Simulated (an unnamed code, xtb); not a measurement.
One start, two levels: [C4H9Si]+ (intended: bonds 1 C–C, 9 C–H, 3 C–Si), reference geometry (rough xTB geometry).

```xyz
14

C      0.4161     1.5811    -1.8739
C     -0.4858     1.1232    -1.0056
Si    -0.1626    -0.2075     0.2620
C     -1.3582    -0.3672     1.7013
C      1.3344    -1.3337     0.1183
H      1.4292     1.2169    -1.9202
H      0.1646     2.3612    -2.5788
H     -1.4817     1.5558    -1.0202
H     -1.7959    -1.3626     1.7502
H     -0.8535    -0.2019     2.6534
H     -2.1760     0.3507     1.6370
H      2.2185    -0.8784     0.5670
H      1.5794    -1.5554    -0.9201
H      1.1716    -2.2822     0.6295
```
Charge +1, spin multiplicity 1.

With GFN2-xTB (xtb) the first stationary point (minimum) lies 0.13 kcal/mol below the start; the intended bonds are there; point group C1.

What does PBE0/def2-TZVP, restricted (unnamed code) give from the same start?

The same connectivity: the first stationary point (minimum) lies 3.65 kcal/mol below the start; the intended bonds are there; point group C1.
Bond lengths (Å): C1–C2 1.342, C1–H6 1.086, C1–H7 1.086, C2–Si3 1.803, C2–H8 1.087, Si3–C4 1.824, Si3–C5 1.827, C4–H9 1.099, C4–H10 1.092, C4–H11 1.092, C5–H12 1.097, C5–H13 1.089, C5–H14 1.096; angles (°): C2–C1–H6 122.6, C2–C1–H7 121.5, H6–C1–H7 115.8, C1–C2–Si3 121.4, C1–C2–H8 119.4, Si3–C2–H8 119.2, C2–Si3–C4 119.3, C2–Si3–C5 121.3, C4–Si3–C5 119.4, Si3–C4–H9 108.2, Si3–C4–H10 112.0, Si3–C4–H11 111.8, H9–C4–H10 107.3, H9–C4–H11 107.3 (the first ones only).  Bonds are judged by distance (1.2 times the sum of covalent radii, 1.32 for bridging hydrogen, 1.5 where pieces are held stiffly; atoms across a flat four-ring of two O, N, S or halogen bridges, and doubly bridged s-block atoms, are not joined).
